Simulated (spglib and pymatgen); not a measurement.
```yaml
crystal:
  lattice:
    - [-3.54478, 3.54478, 3.16292]
    - [3.54478, -3.54478, 3.16292]
    - [3.54478, 3.54478, -3.16292]
  atoms:
    - { symbol: Tb, position: [0.25000, 0.75000, 0.50000] }
    - { symbol: Tb, position: [0.50000, 0.50000, 0.00000] }
    - { symbol: As, position: [0.75000, 0.25000, 0.50000] }
    - { symbol: As, position: [0.00000, 0.00000, 0.00000] }
    - { symbol: O, position: [0.00732, 0.82571, 0.18161] }
    - { symbol: O, position: [0.57571, 0.89410, 0.31839] }
    - { symbol: O, position: [0.64410, 0.82571, 0.81839] }
    - { symbol: O, position: [0.57571, 0.25732, 0.68161] }
    - { symbol: O, position: [0.74268, 0.42429, 0.31839] }
    - { symbol: O, position: [0.17429, 0.99268, 0.81839] }
    - { symbol: O, position: [0.10590, 0.42429, 0.68161] }
    - { symbol: O, position: [0.17429, 0.35590, 0.18161] }
```

**Question.** Convert this structure to an XYZ file.

**Answer.** 
```xyz
12
Lattice="-3.5448 3.5448 3.1629 3.5448 -3.5448 3.1629 3.5448 3.5448 -3.1629" Properties=species:S:1:pos:R:3 pbc="T T T"
Tb     3.5448     0.0000     1.5815
Tb     0.0000     0.0000     3.1629
As     0.0000     3.5448     1.5815
As     0.0000     0.0000     0.0000
O      3.5448    -2.2572     2.0604
O      2.2572     0.0000     3.6419
O      3.5448     2.2572     2.0604
O      1.2875     3.5448     0.4789
O      0.0000     2.2572     2.6840
O      5.8020     0.0000     1.1025
O      3.5448     1.2875    -0.4789
O      1.2875     0.0000     1.1025
```

Structure: Materials Project mp-3248, relaxed with DFT. Worked out with spglib and pymatgen to 0.01 Å.
